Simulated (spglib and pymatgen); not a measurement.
## Tb$_{2}$Ga$_{5}$Cu$_{3}$ in P-4m2

```cif
data_Cu3Ga5Tb2
_chemical_formula_sum 'Tb2 Ga5 Cu3'
_space_group_name_H-M_alt 'P-4m2'
_space_group_IT_number 115
_space_group_name_Hall 'P -4 -2'
_cell_length_a 4.09575
_cell_length_b 4.09575
_cell_length_c 10.26051
_cell_angle_alpha 90.000
_cell_angle_beta 90.000
_cell_angle_gamma 90.000
loop_
_atom_site_label
_atom_site_type_symbol
_atom_site_symmetry_multiplicity
_atom_site_Wyckoff_symbol
_atom_site_fract_x
_atom_site_fract_y
_atom_site_fract_z
_atom_site_occupancy
Tb1 Tb 2 g 0.00000 0.50000 0.25792 1
Ga1 Ga 2 g 0.50000 0.00000 0.13937 1
Ga2 Ga 2 g 0.50000 0.00000 0.37714 1
Ga3 Ga 1 b 0.50000 0.50000 0.00000 1
Cu1 Cu 1 d 0.00000 0.00000 0.50000 1
Cu2 Cu 1 a 0.00000 0.00000 0.00000 1
Cu3 Cu 1 c 0.50000 0.50000 0.50000 1
```

Question: Do the factor-group analysis of the Γ-point phonons.

Answer: Point group -42m, 10 atoms in the primitive cell, 30 modes. Γ = 3A1 + 7B2 + 10E. Acoustic: B2 + E. IR active: 6B2 + 9E. Raman active: 3A1 + 6B2 + 9E. Silent: none. (Labels as in phonopy's character tables, standard setting.)

Coordinates from mp-1217715 of the Materials Project (computed, not measured). Worked out with spglib and pymatgen to 0.01 Å.
